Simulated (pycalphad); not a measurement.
Computed with pycalphad from the COST 507 light-alloy database (1999), at 1 atm. These are 1990s assessments: newer ones move some temperatures and phases. Not assessed as a whole: an extrapolation from subsystems, which can miss ternary compounds. Phase fractions are per mole of atoms.

Q: Give the equilibrium state of Al-0.43Zn-0.4Mg-0.57Cu (at.%) at 920 K.

A: fcc, fraction 0.612, with 0.28 Zn, 0.21 Mg, 0.12 Cu at.%; liquid, fraction 0.388, with 0.67 Zn, 0.69 Mg, 1.3 Cu at.%.

Q: Give the equilibrium state of Al-0.43Zn-0.4Mg-0.57Cu (at.%) at 520 K.

A: fcc, fraction 0.986, with 0.44 Zn, 0.36 Mg, 0.10 Cu at.%; ALCU_THETA, fraction 0.013, with no Zn, no Mg, 33.2 Cu at.%; SPHASE, fraction 0.002, with no Zn, 25.0 Mg, 25.0 Cu at.%.

Database names, with the compositions (at.%) that they take in these runs: ALCU_THETA: Al 67 Cu 33; SPHASE: Al 50 Mg 25 Cu 25. An entry "none" or "no" means that the model of the phase leaves that element out.
